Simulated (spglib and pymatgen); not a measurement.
Space group F-43m (No. 216); a = b = c = 7.0017 Å, α = β = γ = 90.00°

```json
[
 {"atom": "Zr", "site": "4d", "symmetry": "-43m", "x": "0.7500", "y": "0.7500", "z": "0.7500"},
 {"atom": "Nb", "site": "4b", "symmetry": "-43m", "x": "0.5000", "y": "0.5000", "z": "0.5000"},
 {"atom": "Fe", "site": "16e", "symmetry": ".3m", "x": "0.1251", "y": "0.1251", "z": "0.1251"}
]
```

Problem. Describe the stacking of atomic layers parallel to (111) and the surface mesh of an ideal cut.

Solution. Surface mesh 4.951 Å × 4.951 Å, angle 120.0°, area 21.23 Å². The stacking repeats (up to a lateral shift) every 4.042 Å. Layers (atoms within 0.1 Å grouped), per mesh:

| layer | height (Å) | atoms | gap to next (Å) |
|---|---|---|---|
| 1 | 0.00 | Zr | 0.51 |
| 2 | 0.51 | Fe | 0.50 |
| 3 | 1.01 | Nb | 1.52 |
| 4 | 2.53 | Fe3 | 1.52 |

Structure: Materials Project mp-1215224, relaxed with DFT. By spglib and pymatgen, symprec 0.01 Å.
